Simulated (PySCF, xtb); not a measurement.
B(H)(OH)(SeH) (BH3OSe), SMILES OB[SeH].

GFN2-xTB (xtb 6.7.1) at its own geometry gives an orbital gap of 4.61 eV and a dipole moment of 2.93 D.

Geometry: PBE0-D3(BJ)/def2-TZVP. One conformer was computed; it need not be the lowest.

**Question.** What does PBE/def2-TZVPD run with PySCF give? (Estimate from the structure and the level; the computed values follow.)

**Answer.** gap 5.07 eV (levels -6.34 and -1.28 eV), dipole 1.72 D.
